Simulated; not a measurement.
An input for the program (LiMgBN2 (I-4m2)):

```yaml
crystal:
  lattice:
    - [-1.909656, 1.909656, 4.443522]
    - [1.909656, -1.909656, 4.443522]
    - [1.909656, 1.909656, -4.443522]
  atoms:
    - { symbol: Li, position: [0.25, 0.75, 0.5] }
    - { symbol: Mg, position: [0.75, 0.25, 0.5] }
    - { symbol: B, position: [0.5, 0.5, 0.0] }
    - { symbol: "N", position: [0.6512635, 0.6512635, 0.0] }
    - { symbol: "N", position: [0.3487365, 0.3487365, 0.0] }
kpoints:
  mp_grid: { grid: [6, 6, 6] }
hamiltonian:
  xc: pbe
  pseudopotentials: { kind: paw, paw: { folder: soft_1 } }
scf:
  occupations: { method: fixed }
gw:
  n_empty_bands: 105
  ecut_chi: 150
  qp_bands: [v1, c1]
  qp_kpoints: []
  bse:
    transition_bands: [v6, c4]
    qp_source: scissors
    spin: singlet
    broadening: 0.15
    e_max: 10
    de: 0.1
    n_excitons: 12
    scissors: 0.0
```

```sh
dft run input.yaml --threads 2 --pin off --max-ram 92160MiB --backend cuda --events-out ev --progress --plain --runs-dir out --devices 1 --max-vram 13GiB
```

Q: Estimate wall time and host memory on 1 × NVIDIA H100 80GB HBM3 (shared by 6 runs) with 2 threads of AMD EPYC 7R13 (Zen 3), shared host.

It took 26 s; on shared hardware allow 13 s to 53 s. Peak host memory was 1.6 GiB. The sizes that set the cost: 1283 plane waves a state, 30 irreducible k points, 118 bands summed, 269 plane waves in the screening, 5184 rows in the electron-hole matrix and 8 SCF cycles.

The kernel grows as the square of the matrix size, and full diagonalisation as its cube.

[Paths, hosts, dates, memory and timing lines, banners, echoed tables and standing remarks are left out of the program output.]

[Logs are printed without paths, hosts, clocks, repeated set-up lines and the standing remarks that a program may print on its own settings, such as how far it seeks lower states.]

[Runs of the session that timed out or met a known fault of the program may be left out.]

[Cells called generated may have been cut or substituted from an entry of the Crystallography Open Database or the Materials Project.]

[Hosts, paths, dates, database ids (printed as entryN), source tags and the programs' standing remarks are cut or masked in the printed files.]
